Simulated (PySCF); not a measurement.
Gas-phase reaction: Ga(CH₃)₃ + C₂H₂ (acetylene) ⇌ GaH + 5 CH₂

Energies from PySCF, thermal terms from the rigid-rotor harmonic-oscillator model, ideal gas at 1 bar. † marks an energy on the PBE0/def2-TZVP geometry and frequencies; other levels use their own. MP2 freezes the core. 6-31G* has spherical d functions here. Open shells (unrestricted): CH₂ (multiplicity 3); the rest are closed-shell singlets. B3LYP is the form with VWN-RPA correlation. Ga: all electrons, no relativistic terms. GaH: computed as isolated molecules; such fragments, hydroxides, amides, oligomers or adducts are transient or little studied in the gas. MP2 isn't extrapolated to the basis-set limit.

```
level              ΔH°(298 K), kJ
-----------------  --------------
B3LYP/6-31G*                    ?
BLYP/def2-TZVP†              1876
HF/def2-TZVP†                1224
MP2/def2-SVP†                   ?
PBE/def2-TZVP†               1944
r2SCAN/def2-TZVP†            1835
LDA/def2-TZVP†                  ?
```

**Question.** Complete the blanks.

**Answer.** 
- B3LYP/6-31G*, ΔH°(298 K), kJ: 1880
- MP2/def2-SVP†, ΔH°(298 K), kJ: 1905
- LDA/def2-TZVP†, ΔH°(298 K), kJ: 2256
